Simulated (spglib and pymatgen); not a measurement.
Simulated powder pattern, Cu Kα, λ = 1.54184 Å (kinematic, ideal powder, no thermal factors, no anomalous dispersion; the 14 strongest lines at most, above 1 %, up to 2θ = 90°):

```csv
2θ (°),I/Imax (%)
20.23,100
23.40,17
33.33,89
39.30,57
41.13,6.0
47.85,16
52.46,25
53.93,9.0
59.57,33
63.59,19
70.00,10
73.72,19
79.77,14
83.35,7.1
```

Problem. To which candidate does the pattern belong?
A) Ca2Pb, Fm-3m (No. 225), a = b = c = 7.6032 Å, α = β = γ = 90.00°
B) TePb, Pnma (No. 62), a = 8.4999 Å, b = 4.6485 Å, c = 7.0684 Å, α = β = γ = 90.00°
C) PbSe, Pnma (No. 62), a = 13.2198 Å, b = 4.4565 Å, c = 4.4152 Å, α = β = γ = 90.00°
D) PbSe, Fmm2 (No. 42), a = 6.2363 Å, b = 24.0016 Å, c = 6.2509 Å, α = β = γ = 90.00°

Solution. A, Ca2Pb, Fm-3m (No. 225), a = b = c = 7.6032 Å, α = β = γ = 90.00°

Other candidates: PbSe, DFT-relaxed, Materials Project mp-1079172; PbSe, DFT-relaxed, Materials Project mp-22009; TePb, DFT-relaxed, Materials Project mp-685022.

Structure: Materials Project mp-1009756, relaxed with DFT. By spglib and pymatgen, symprec 0.01 Å.
